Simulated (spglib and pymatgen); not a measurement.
Sr$_{2}$CaIrO$_{6}$: one structure

This cell was written in a non-standard basis with a shifted origin.

```cif
data_Ca2Ir2O12Sr4
_chemical_formula_sum 'Ca2 Ir2 O12 Sr4'
_space_group_name_H-M_alt 'P 1'
_space_group_IT_number 1
_cell_length_a 8.30204
_cell_length_b 5.80123
_cell_length_c 8.26270
_cell_angle_alpha 89.649
_cell_angle_beta 89.755
_cell_angle_gamma 45.671
loop_
_space_group_symop_operation_xyz
  'x, y, z'
loop_
_atom_site_label
_atom_site_type_symbol
_atom_site_fract_x
_atom_site_fract_y
_atom_site_fract_z
_atom_site_occupancy
Ca1 Ca 0.06456 0.01300 0.28741 1
Ca2 Ca 0.56456 0.01300 0.78741 1
Ir1 Ir 0.06456 0.01300 0.78741 1
Ir2 Ir 0.56456 0.01300 0.28741 1
O1 O 0.87580 0.93059 0.82796 1
O2 O 0.83457 0.92746 0.23990 1
O3 O 0.25332 0.09541 0.74686 1
O4 O 0.79455 0.46748 0.73990 1
O5 O 0.09137 0.90347 0.55889 1
O6 O 0.59137 0.06891 0.51593 1
O7 O 0.53775 0.95709 0.05889 1
O8 O 0.75332 0.55307 0.32796 1
O9 O 0.29455 0.09854 0.33492 1
O10 O 0.37580 0.47293 0.24686 1
O11 O 0.33457 0.55852 0.83492 1
O12 O 0.03775 0.12253 0.01593 1
Sr1 Sr 0.11125 0.47712 0.03683 1
Sr2 Sr 0.61125 0.45550 0.03799 1
Sr3 Sr 0.51787 0.57050 0.53683 1
Sr4 Sr 0.01787 0.54888 0.53799 1
```

Determine the space group and list the independent atoms.

Monoclinic, point group 2/m, Pearson symbol mP20; the primitive cell holds 20 atoms. Sites, in one of the equivalent choices of origin:

Space group P2₁/c (No. 14); a = 5.8012 Å, b = 5.9388 Å, c = 10.0667 Å, α = 90.00°, β = 124.84°, γ = 90.00°

```tsv
atom	site	symmetry	x	y	z
Sr	4e	1	0.2398	0.0467	0.2506
Ca	2b	-1	0.5000	0.5000	0.5000
Ir	2c	-1	0.0000	0.0000	0.5000
O	4e	1	0.3112	0.4732	0.2285
O	4e	1	0.1370	0.2700	0.4525
O	4e	1	0.7694	0.3112	0.0406
```

Structure: Materials Project mp-15002, relaxed with DFT. By spglib and pymatgen, symprec 0.01 Å.
